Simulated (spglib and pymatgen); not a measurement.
**NdCuSn in P6₃/mmc**

Space group P6₃/mmc (No. 194); a = b = 4.526 Å, c = 8.002 Å, α = β = 90.00°, γ = 120.00°

| atom | site | symmetry | x | y | z |
|---|---|---|---|---|---|
| Nd | 2a | -3m. | 0.0000 | 0.0000 | 0.0000 |
| Cu | 2c | -6m2 | 0.3333 | 0.6667 | 0.2500 |
| Sn | 2d | -6m2 | 0.6667 | 0.3333 | 0.2500 |

In a 2×2×2 supercell of the conventional cell, repeated periodically, the Cu atom at (0.3333, 0.6667, 0.2500) of the first cell is replaced by Sc; no atom relaxes.

What space group results, and how do the sites split?

Hexagonal, point group -6m2 (order 12, from 24), Pearson symbol hP48. (No energy is implied.) Sites in one of the equivalent settings:

Space group P-6m2 (No. 187); a = b = 9.053 Å, c = 16.004 Å, α = β = 90.00°, γ = 120.00°

```csv
atom,site,symmetry,x,y,z
Nd,6n,.m.,0.3333,0.1667,0.1250
Nd,6n,.m.,0.3333,0.1667,0.3750
Nd,2h,3m.,0.3333,0.6667,0.1250
Nd,2h,3m.,0.3333,0.6667,0.3750
Cu,6n,.m.,0.1667,0.3333,0.2500
Cu,2i,3m.,0.6667,0.3333,0.2500
Sc,1a,-6m2,0.0000,0.0000,0.0000
Cu,1b,-6m2,0.0000,0.0000,0.5000
Cu,3j,mm2,0.0000,0.5000,0.0000
Cu,3k,mm2,0.5000,0.5000,0.5000
Sn,3j,mm2,0.1667,0.3333,0.0000
Sn,3k,mm2,0.1667,0.3333,0.5000
Sn,1e,-6m2,0.6667,0.3333,0.0000
Sn,1f,-6m2,0.6667,0.3333,0.5000
Sn,2g,3m.,0.0000,0.0000,0.2500
Sn,6n,.m.,0.5000,0.5000,0.2500
```

Structure: Materials Project mp-1071618, relaxed with DFT. Worked out with spglib and pymatgen to 0.01 Å.
